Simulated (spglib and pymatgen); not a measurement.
Space group Im-3m (No. 229); a = b = c = 8.925 Å, α = β = γ = 90.00°

```
atom  site  symmetry       x       y       z
----  ----  --------  ------  ------  ------
Nd     12e      4m.m  0.0000  0.0000  0.2845
Si      8c      .-3m  0.2500  0.2500  0.2500
Ni     24h      m.m2  0.0000  0.3307  0.3307
```

Generate every atomic position in the conventional cell.

44 atoms, in fractional coordinates:

| atom | x | y | z |
|---|---|---|---|
| Nd | 0.0000 | 0.0000 | 0.2845 |
| Nd | 0.0000 | 0.0000 | 0.7155 |
| Nd | 0.0000 | 0.2845 | 0.0000 |
| Nd | 0.0000 | 0.7155 | 0.0000 |
| Nd | 0.2155 | 0.5000 | 0.5000 |
| Nd | 0.2845 | 0.0000 | 0.0000 |
| Nd | 0.5000 | 0.2155 | 0.5000 |
| Nd | 0.5000 | 0.5000 | 0.2155 |
| Nd | 0.5000 | 0.5000 | 0.7845 |
| Nd | 0.5000 | 0.7845 | 0.5000 |
| Nd | 0.7155 | 0.0000 | 0.0000 |
| Nd | 0.7845 | 0.5000 | 0.5000 |
| Si | 0.2500 | 0.2500 | 0.2500 |
| Si | 0.2500 | 0.2500 | 0.7500 |
| Si | 0.2500 | 0.7500 | 0.2500 |
| Si | 0.2500 | 0.7500 | 0.7500 |
| Si | 0.7500 | 0.2500 | 0.2500 |
| Si | 0.7500 | 0.2500 | 0.7500 |
| Si | 0.7500 | 0.7500 | 0.2500 |
| Si | 0.7500 | 0.7500 | 0.7500 |
| Ni | 0.0000 | 0.3307 | 0.3307 |
| Ni | 0.0000 | 0.3307 | 0.6693 |
| Ni | 0.0000 | 0.6693 | 0.3307 |
| Ni | 0.0000 | 0.6693 | 0.6693 |
| Ni | 0.1693 | 0.1693 | 0.5000 |
| Ni | 0.1693 | 0.5000 | 0.1693 |
| Ni | 0.1693 | 0.5000 | 0.8307 |
| Ni | 0.1693 | 0.8307 | 0.5000 |
| Ni | 0.3307 | 0.0000 | 0.3307 |
| Ni | 0.3307 | 0.0000 | 0.6693 |
| Ni | 0.3307 | 0.3307 | 0.0000 |
| Ni | 0.3307 | 0.6693 | 0.0000 |
| Ni | 0.5000 | 0.1693 | 0.1693 |
| Ni | 0.5000 | 0.1693 | 0.8307 |
| Ni | 0.5000 | 0.8307 | 0.1693 |
| Ni | 0.5000 | 0.8307 | 0.8307 |
| Ni | 0.6693 | 0.0000 | 0.3307 |
| Ni | 0.6693 | 0.0000 | 0.6693 |
| Ni | 0.6693 | 0.3307 | 0.0000 |
| Ni | 0.6693 | 0.6693 | 0.0000 |
| Ni | 0.8307 | 0.1693 | 0.5000 |
| Ni | 0.8307 | 0.5000 | 0.1693 |
| Ni | 0.8307 | 0.5000 | 0.8307 |
| Ni | 0.8307 | 0.8307 | 0.5000 |

Coordinates from mp-1190765 of the Materials Project (computed, not measured). By spglib and pymatgen, symprec 0.01 Å.
